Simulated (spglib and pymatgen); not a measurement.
Simulated powder pattern, Cu Kα1, λ = 1.54056 Å (kinematic, ideal powder, no thermal factors, no anomalous dispersion; the 14 strongest lines at most, above 1 %, up to 2θ = 90°):

```json
[
 {"2θ (°)": "29.23", "I/Imax (%)": "28"},
 {"2θ (°)": "35.35", "I/Imax (%)": "43"},
 {"2θ (°)": "35.38", "I/Imax (%)": "59"},
 {"2θ (°)": "38.41", "I/Imax (%)": "100"},
 {"2θ (°)": "41.83", "I/Imax (%)": "72"},
 {"2θ (°)": "42.29", "I/Imax (%)": "83"},
 {"2θ (°)": "46.52", "I/Imax (%)": "37"},
 {"2θ (°)": "48.97", "I/Imax (%)": "40"},
 {"2θ (°)": "52.25", "I/Imax (%)": "33"},
 {"2θ (°)": "60.67", "I/Imax (%)": "19"},
 {"2θ (°)": "68.70", "I/Imax (%)": "14"},
 {"2θ (°)": "69.04", "I/Imax (%)": "28"},
 {"2θ (°)": "76.73", "I/Imax (%)": "23"},
 {"2θ (°)": "81.59", "I/Imax (%)": "15"}
]
```

### Question
Pick the candidate that matches the pattern.
(A) BN, P6₃/mmc (No. 194), a = b = 2.5016 Å, c = 7.3693 Å, α = β = 90.00°, γ = 120.00°
(B) BP, F-43m (No. 216), a = b = c = 4.5321 Å, α = β = γ = 90.00°
(C) TiAl, P4/mmm (No. 123), a = b = 2.8108 Å, c = 4.0664 Å, α = β = γ = 90.00°
(D) TiB, Pnma (No. 62), a = 6.1064 Å, b = 3.0503 Å, c = 4.5589 Å, α = β = γ = 90.00°

### Answer
D, TiB, Pnma (No. 62), a = 6.1064 Å, b = 3.0503 Å, c = 4.5589 Å, α = β = γ = 90.00°

Other candidates: TiAl, DFT-relaxed, Materials Project mp-1953; BN, DFT-relaxed, Materials Project mp-7991; BP, DFT-relaxed, Materials Project mp-1479.

Structure: Materials Project mp-7857, relaxed with DFT. Analysis: spglib and pymatgen, 0.01 Å.
